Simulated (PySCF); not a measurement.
Input file for PySCF: R-M06-2X/6-31G* on C4H10O (SMILES CC(C)(C)O).

```python
from pyscf import gto, scf, dft, mp
from pyscf.data.elements import chemcore

mol = gto.M(
    atom='''
    C     0.29548600   -1.24360667   -0.82367996
    C    -0.01672048    0.11464007   -0.20857245
    C     1.13663466    0.59127701    0.67453480
    C    -1.32383549    0.06714680    0.58294773
    O    -0.16478807    1.00540275   -1.32935389
    H     1.21114515   -1.18869210   -1.41331154
    H    -0.51705963   -1.55501165   -1.48086834
    H     0.42504421   -1.99811352   -0.04657751
    H     2.05572254    0.65563043    0.09117232
    H     0.92255108    1.58011708    1.08892793
    H     1.30167681   -0.09116152    1.51057683
    H    -1.56220419    1.05180927    0.99400040
    H    -1.25487908   -0.63379851    1.41712701
    H    -2.14512043   -0.24199295   -0.06443288
    H    -0.36365310    1.88635351   -0.99249046
    ''',
    basis='6-31g*',
    cart=True,
    charge=0, spin=0, verbose=3, max_memory=1800)
mf = dft.RKS(mol, xc='m062x')
mf.conv_tol = 1e-8
mf.max_cycle = 100
mf.kernel()
if not mf.converged:
    mf = mf.newton().run(mf.mo_coeff, mf.mo_occ)
```

It printed:

```
converged SCF energy = -233.550398779134
```

Self-consistency was reached.

Cost: roughly 12 core-seconds.
